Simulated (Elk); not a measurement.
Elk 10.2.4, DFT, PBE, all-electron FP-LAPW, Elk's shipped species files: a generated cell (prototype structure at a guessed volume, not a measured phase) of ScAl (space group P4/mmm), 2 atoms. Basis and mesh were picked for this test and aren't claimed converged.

```json
{
 "cell": "3.10, 3.10, 4.06 Å; 90, 90, 90°",
 "task": "ground state",
 "xctype": "20",
 "swidth": "0.004 Hartree",
 "k mesh (ngridk)": "8×8×6",
 "maxscl": "100",
 "rgkmax": "7 (default)",
 "empty states an atom (nempty)": "4 (default)",
 "epspot (Hartree)": "1e-06 (default)",
 "epsengy (Hartree)": "0.0001 (default)",
 "k-points after symmetry": "60",
 "largest_matrix_size": "154",
 "valence_states": "18"
}
```

Settings of this run: mixtype = 3, mixsdb = 5, broydpm = [0.1, 0.15], tefvit = false; 4 threads, 1 BLAS thread.

| loop | total energy (Hartree) | RMS change in potential |
|---|---|---|
| 1 | -1007.48819089 | - |
| 2 | -1007.49339407 | 0.6313787515 |
| 3 | -1007.86924606 | 0.4822457365 |
| 4 | -1007.90646308 | 0.3754408526 |
| 5 | -1007.70527159 | 0.2164657793 |
| 6 | -1007.45398925 | 0.8058124614E-01 |
| 7 | -1007.32127926 | 0.8308815196E-02 |
| 8 | -1007.26858082 | 0.6916690589E-02 |
| 9 | -1007.16944468 | 0.4426689363E-02 |
| 10 | -1007.14633219 | 0.2342847810E-02 |
| 11 | -1007.14886222 | 0.1500183495E-02 |
| 12 | -1007.16061273 | 0.2641688455E-03 |
| 13 | -1007.16281724 | 0.7923336945E-04 |
| 14 | -1007.16290822 | 0.6392230814E-04 |
| 15 | -1007.16312510 | 0.7063174472E-05 |
| 16 | -1007.16316117 | 0.5765621490E-05 |
| 17 | -1007.16323137 | 0.4188276395E-05 |
| 18 | -1007.16324976 | 0.3264634598E-05 |
| 19 | -1007.16323358 | 0.2373527319E-05 |
| 20 | -1007.16321330 | 0.1717860283E-05 |
| 21 | -1007.16320218 | 0.1218558577E-05 |
| 22 | -1007.16320379 | 0.6685398383E-06 |
| 23 | -1007.16320518 | - |

It converged after 23 self-consistent loops.

Problem. Which change of one setting makes this cycle converge in far fewer steps?

Solution. Several could match; the one computed here: broydpm = [0.7, 0.15] (12 self-consistent loops), all else kept. The other changes of this size gave: broydpm = [0.4, 0.01] (13); broydpm = [0.4, 0.15] (default) (14); broydpm = [0.4, 0.5] (15); broydpm = [0.2, 0.15] (17); broydpm = [0.05, 0.15] (27). The first change moves the result by: energy 0.027 meV/atom. Counts are of single runs.
